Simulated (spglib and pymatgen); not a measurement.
# TmMoBrO4: a form to analyse

This cell was written in a non-standard basis with a shifted origin.

```
CELL_PARAMETERS angstrom
      9.64930    10.02426    -9.95031
      6.34476     7.20736     0.00000
     10.23918     2.81690    -9.95031
ATOMIC_POSITIONS crystal
  Br 0.32726 0.75724 0.15557
  Br 0.65486 0.14704 0.36537
  Br 0.88986 0.19064 0.63337
  Br 0.56226 0.80084 0.42357
  Mo 0.92006 0.57414 0.70987
  Mo 0.29706 0.37374 0.07907
  Mo 0.05926 0.83764 0.80947
  Mo 0.15786 0.11024 0.97947
  O  0.16816 0.26184 0.50467
  O  0.78126 0.18134 0.01547
  O  0.99416 0.35684 0.96597
  O  0.72086 0.85794 0.72977
  O  0.43586 0.76654 0.77347
  O  0.68026 0.61524 0.02617
  O  0.87376 0.19434 0.31327
  O  0.08346 0.39864 0.22027
  O  0.13366 0.54924 0.56867
  O  0.04896 0.68604 0.28427
  O  0.31456 0.13514 0.88917
  O  0.53686 0.33264 0.76277
  O  0.90256 0.81274 0.89977
  O  0.22296 0.59104 0.82297
  O  0.49626 0.08994 0.05917
  O  0.34336 0.75354 0.47567
  Tm 0.62016 0.12454 0.61497
  Tm 0.82706 0.36244 0.44557
  Tm 0.59696 0.82334 0.17397
  Tm 0.39006 0.58544 0.34337
```

**Question.** Reduce this cell to its standard setting and name the space group.

**Answer.** Triclinic, point group -1, Pearson symbol aP28; the primitive cell holds 28 atoms. Sites, in one of the equivalent choices of origin:

Space group P-1 (No. 2); a = 6.9346 Å, b = 7.2315 Å, c = 10.8565 Å, α = 103.52°, β = 107.72°, γ = 94.68°

```json
[
 {"atom": "Tm", "site": "2i", "symmetry": "1", "x": "0.6581", "y": "0.1070", "z": "0.7304"},
 {"atom": "Tm", "site": "2i", "symmetry": "1", "x": "0.6173", "y": "0.3378", "z": "0.2321"},
 {"atom": "Mo", "site": "2i", "symmetry": "1", "x": "0.2706", "y": "0.1856", "z": "0.8657"},
 {"atom": "Mo", "site": "2i", "symmetry": "1", "x": "0.2271", "y": "0.4117", "z": "0.3731"},
 {"atom": "Br", "site": "2i", "symmetry": "1", "x": "0.2631", "y": "0.0020", "z": "0.5202"},
 {"atom": "Br", "site": "2i", "symmetry": "1", "x": "0.8097", "y": "0.2806", "z": "0.0172"},
 {"atom": "O", "site": "2i", "symmetry": "1", "x": "0.3400", "y": "0.2685", "z": "0.0429"},
 {"atom": "O", "site": "2i", "symmetry": "1", "x": "0.0011", "y": "0.8801", "z": "0.2063"},
 {"atom": "O", "site": "2i", "symmetry": "1", "x": "0.6381", "y": "0.6328", "z": "0.2007"},
 {"atom": "O", "site": "2i", "symmetry": "1", "x": "0.5956", "y": "0.0144", "z": "0.1840"},
 {"atom": "O", "site": "2i", "symmetry": "1", "x": "0.0423", "y": "0.6525", "z": "0.6698"},
 {"atom": "O", "site": "2i", "symmetry": "1", "x": "0.2746", "y": "0.6004", "z": "0.3007"},
 {"atom": "O", "site": "2i", "symmetry": "1", "x": "0.3316", "y": "0.4963", "z": "0.5524"},
 {"atom": "O", "site": "2i", "symmetry": "1", "x": "0.3447", "y": "0.2130", "z": "0.2966"}
]
```

The structure is the DFT-relaxed one (GGA, GGA+U or r2SCAN) of Materials Project entry mp-1194343. Analysis: spglib and pymatgen, 0.01 Å.
